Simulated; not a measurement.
Band structure of Tc₃Pt (P1, 4 atoms in the cell).

```yaml
crystal:
  lattice:
    - [2.76231, 0.00000, 0.00000]
    - [-1.38115, 2.39223, 0.00000]
    - [0.00000, 0.00000, 8.95574]
  atoms:
    - { symbol: Tc, position: [0.01807, 0.00721, 0.00037] }
    - { symbol: Tc, position: [0.32258, 0.65382, 0.75791] }
    - { symbol: Tc, position: [0.32420, 0.66965, 0.23554] }
    - { symbol: Pt, position: [0.00182, 0.00265, 0.50617] }
```

Level of theory: PBEsol, PAW files (plane waves).

Settings: kpoints.mp_grid.grid = 8 8 2; hamiltonian.xc = pbesol; hamiltonian.pseudopotentials = {kind: paw} (the program's default PAW files); scf.occupations.method = fermi_dirac; scf.occupations.width = 0.1 eV; kpoints.band_path.npoints = 8.

The starting cell comes from a database of computed structures (which also holds hypothetical and non-ambient phases and stackings), without a prior relaxation at this level. Its atoms were displaced at random from the sites of space group no. 187. Spin-orbit coupling is off. Spin polarisation is off.

Levels in eV from the Fermi level, bands 28 to 35:
```json
[
 {"point": "Γ", "28": "-1.77", "29": "-1.55", "30": "-1.44", "31": "-1.34", "32": "-1.15", "33": "-1.11", "34": "0.40", "35": "0.64"},
 {"point": "M", "28": "-1.21", "29": "-0.21", "30": "0.11", "31": "0.29", "32": "0.76", "33": "2.60", "34": "2.75", "35": "2.76"},
 {"point": "K", "28": "-1.93", "29": "-1.44", "30": "-0.89", "31": "-0.05", "32": "0.11", "33": "1.62", "34": "1.96", "35": "2.06"},
 {"point": "A", "28": "-1.72", "29": "-1.50", "30": "-1.46", "31": "-1.09", "32": "-0.95", "33": "-0.88", "34": "-0.24", "35": "0.10"},
 {"point": "L", "28": "-0.53", "29": "-0.04", "30": "0.66", "31": "0.82", "32": "1.01", "33": "2.19", "34": "2.30", "35": "2.76"},
 {"point": "H", "28": "-1.95", "29": "-1.40", "30": "-0.59", "31": "0.13", "32": "0.16", "33": "1.30", "34": "1.73", "35": "1.98"}
]
```

Bands cross the Fermi level along this path, so the cell is metallic at this level.

Keys are those of the program.
